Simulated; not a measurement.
Bond stretch in SiC, triplet.

Calculation: the program with FIC MRCISD+Q on CASSCF(8,8)/cc-pVTZ, frozen core.

Question: Relative to R = 1.75 Å, what are the energies at R = 1.26, 1.36, 1.68, 2.13 Å?

Answer: 7.689 eV at 1.26 Å, 3.967 eV at 1.36 Å, 0.055 eV at 1.68 Å, 1.109 eV at 2.13 Å.
